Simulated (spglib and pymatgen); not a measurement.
```cif
data_Sn6V6Y
_chemical_formula_sum 'Y1 V6 Sn6'
_space_group_name_H-M_alt 'P6/mmm'
_space_group_IT_number 191
_space_group_name_Hall '-P 6 2'
_cell_length_a 5.47883
_cell_length_b 5.47883
_cell_length_c 9.22869
_cell_angle_alpha 90.000
_cell_angle_beta 90.000
_cell_angle_gamma 120.000
loop_
_atom_site_label
_atom_site_type_symbol
_atom_site_symmetry_multiplicity
_atom_site_Wyckoff_symbol
_atom_site_fract_x
_atom_site_fract_y
_atom_site_fract_z
_atom_site_occupancy
Y1 Y 1 a 0.00000 0.00000 0.00000 1
V1 V 6 i 0.50000 0.50000 0.24861 1
Sn1 Sn 2 e 0.00000 0.00000 0.32971 1
Sn2 Sn 2 d 0.33333 0.66667 0.50000 1
Sn3 Sn 2 c 0.33333 0.66667 0.00000 1
```

Question: Decompose the zone-centre vibrations into irreducible representations and say which are IR or Raman active.

Answer: Point group 6/mmm, 13 atoms in the primitive cell, 39 modes. Γ = 2A1g + 3B1g + B2g + 3E1g + 3E2g + 5A2u + B1u + B2u + 6E1u + E2u. Acoustic: A2u + E1u. IR active: 4A2u + 5E1u. Raman active: 2A1g + 3E1g + 3E2g. Silent: 3B1g + B2g + B1u + B2u + E2u. (Labels as in phonopy's character tables, standard setting.)

Question: Which tensor components does the point group allow?

Answer: 
```
Item                                                                                   Result
------------------------  -------------------------------------------------------------------
Point group                                                                             6/mmm
Centre of inversion                                                                       yes
Chiral (Sohncke) group                                                                     no
Spontaneous polarisation                                                            forbidden
Dielectric tensor                                       2 independent; non-zero ε11, ε22, ε33
Piezoelectric tensor                                                                 all zero
Elastic tensor            5 independent; non-zero C11, C12, C13, C22, C23, C33, C44, C55, C66
```

(Cartesian frame: a along x, b in the xy plane; Voigt indices.)

The structure is the DFT-relaxed one (GGA, GGA+U or r2SCAN) of Materials Project entry mp-1104337. (spglib and pymatgen; tolerance 0.01 Å.)
